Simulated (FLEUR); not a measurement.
Worked example: self-consistent single point of CdTe (R3m, 2 atoms in the cell) in FLEUR.

Level of theory: FLEUR with PBE, all-electron FLAPW (FLEUR), scalar-relativistic valence.

```
CdTe
1.0
    0.00000     3.24972     3.24972
    3.24972     0.00000     3.24972
    3.24972     3.24972     0.00000
Cd Te
1 1
Direct
  0.00444   0.00444   0.00444
  0.25000   0.25000   0.25000
```

Reference input (self-consistent single point, DFT, PBE, all-electron FLAPW (FLEUR), scalar-relativistic valence): Kmax = 4.1 1/bohr; GmaxXC = 12.3 1/bohr; xcFunctional = pbe; jspins = 1; l_soc = F; mode = hist; fermiSmearingEnergy = 0.00183747 Htr; mesh (inpgen div1-3) = 3 3 3; inpgen gamma flag = false; Gmax = 12.3 1/bohr; numbands = 0; maxIterBroyd = 15. This run's input differs from it in these lines:

```diff
@@ -51,3 +51,3 @@
       <species name="Cadmium (Cd)" element="Cd" atomicNumber="48">
-         <mtSphere radius="2.39" gridPoints="843" logIncrement="0.015"/>
+         <mtSphere radius="2.44" gridPoints="843" logIncrement="0.015"/>
          <atomicCutoffs lmax="10" lnonsphr="8"/>
@@ -62,3 +62,3 @@
       <species name="Tellurium (Te)" element="Te" atomicNumber="52">
-         <mtSphere radius="2.39" gridPoints="843" logIncrement="0.015"/>
+         <mtSphere radius="2.44" gridPoints="843" logIncrement="0.015"/>
          <atomicCutoffs lmax="10" lnonsphr="8"/>
```

Output, abridged:

```
 Iteration:     1   Distance:       5.03838472 me/bohr^3
 Iteration:     2   Distance:       4.60256342 me/bohr^3
 Iteration:     3   Distance:       2.77222500 me/bohr^3
 Iteration:     4   Distance:       0.86700205 me/bohr^3
 Iteration:     5   Distance:       0.63315829 me/bohr^3
   [... 8 lines left out ...]
 Iteration:    14   Distance:       0.00002451 me/bohr^3
 Iteration:    15   Distance:       0.00001603 me/bohr^3
 Iteration:    16   Distance:       0.00001485 me/bohr^3
 Iteration:    17   Distance:       0.00000743 me/bohr^3
 Reset of history
 Run finished successfully
 Stop message:
   Structural relaxation: new displacements generated

[file out, last iteration]
             iter=     18
[...]
          total density-effective poten   -2.0546759888E+04
          total charge density-energy d   -3.3096977377E+02
 Updated energy parameters for spin:           1
[...]
 fermi energy and band-weighting factors:
    0.600408    0.656447    0.656447

[...]
FERMIE:
          first approx. to ef    (T=0)  :   0.153952 htr   (energy of the highest occ. eigenvalue)
          number of occ. states  (T=0)  :        102
          first approx. to seigv (T=0)  : -26.169138 htr
          sum of weights of occ. states :  17.000000
          sum of semicore charge        :   0.000000 e
FERHIS:  Fermi-Energy by histogram:
          bandgap                     :   0.025568 htr
   [... lines left out ...]
          charge neutrality (T=0)     :   0.000000    (zero if the highest occ. eigenvalue is "entirely" occupied)
     EF_NEWTON:  Adjust Fermi-Energy by Newton-Method.
 Direct bandgap for spin            1 :    2.5568188851338380E-002  Htr
 ---->    free energy=                    -12392.9570752084 htr
   [... lines left out ...]
      extrapolation for T->0
 ---->    total electron energy=          -12392.9570737523 htr
 ***** TOTAL FORCES ON ATOMS *****
 TOTAL FORCE FOR ATOM TYPE=  1  X=  0.055   Y=  0.055   Z=  0.055
                       FX_TOT=-0.002841 FY_TOT=-0.002841 FZ_TOT=-0.002841
 TOTAL FORCE FOR ATOM TYPE=  2  X=  3.071   Y=  3.071   Z=  3.071
                       FX_TOT= 0.002841 FY_TOT= 0.002841 FZ_TOT= 0.002841
```

The run converged in 17 iterations. FLEUR gives forces in its relaxation mode, with a further iteration, so its stop message speaks of a relaxation. Against the reference run the free energy drops by 4.3 meV/atom and the gap on the mesh moves little (0.694 to 0.696 eV).

The starting cell has typed, rounded lattice constants, without a prior relaxation at this level. Its lattice was rescaled by up to half a per cent. One atom was moved a little off its site on purpose. Spin-orbit coupling is off. Values depend on the basis (sphere radii, cutoffs, local orbitals), which need not be converged.
